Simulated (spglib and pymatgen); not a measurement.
Be2Nb: cubic, a = 6.5488 Å, b = 6.5488 Å, c = 6.5488 Å, α = 90.00°, β = 90.00°, γ = 90.00°.

Problem. Give the spacings of the planes (-1 2 -1) and (-1 3 1) and the angle between them.

Solution. d(-1 2 -1) = 2.674 Å, d(-1 3 1) = 1.975 Å, angle between normals 42.4°; both lie in the zone [5 2 -1].

Problem. Give the spacings of the planes (-2 2 1) and (2 2 -1) and the angle between them.

Solution. d(-2 2 1) = 2.183 Å, d(2 2 -1) = 2.183 Å, angle between normals 96.4°; both lie in the zone [-1 0 -2].

Problem. Compute d for (0 1 -1) and (-1 3 3) and their interplanar angle.

Solution. d(0 1 -1) = 4.631 Å, d(-1 3 3) = 1.502 Å, angle between normals 90.0°; both lie in the zone [611].

The structure is the DFT-relaxed one (GGA, GGA+U or r2SCAN) of Materials Project entry mp-2028. Worked out with spglib and pymatgen to 0.01 Å.
